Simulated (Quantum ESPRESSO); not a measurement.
Rb$_{2}$InGaBr$_{6}$, space group Fm-3m (No. 225):

```
CELL_PARAMETERS angstrom
      0.00000     5.68339     5.68339
      5.68339     0.00000     5.68339
      5.68339     5.68339     0.00000
ATOMIC_POSITIONS crystal
  Rb 0.75000 0.75000 0.75000
  Rb 0.25000 0.25000 0.25000
  In 0.50000 0.50000 0.50000
  Ga 0.00000 0.00000 0.00000
  Br 0.74017 0.25983 0.25983
  Br 0.25983 0.74017 0.74017
  Br 0.25983 0.74017 0.25983
  Br 0.74017 0.25983 0.74017
  Br 0.25983 0.25983 0.74017
  Br 0.74017 0.74017 0.25983
```
The cell comes from the Materials Project (a computed structure). It is Rb2InGaBr6 in Fm-3m; whether this form has been observed was not checked. Stability against distortions was not tested.

| site | Wyckoff letter | site symmetry |
|---|---|---|
| Rb | c | -43m |
| In | b | m-3m |
| Ga | a | m-3m |
| Br | e | 4mm |

Cores are frozen. Against all-electron runs on small test molecules, this scheme's |Vzz| missed by −5 % on Br.

**Question.** Where does symmetry force the field gradient to vanish or to be axial, and what does PBE PAW (JTH datasets; density from pw.x of a modified build of Quantum ESPRESSO, gradients reconstructed from it by a script) give?

**Answer.** 
```tsv
site	by symmetry	Vzz (a.u.)	η_Q
Rb	vanishes (cubic site)	0	–
In	vanishes (cubic site)	0	–
Ga	vanishes (cubic site)	0	–
Br	axial, η = 0 (an axis of order 3 or more)	3.072	0.00
```
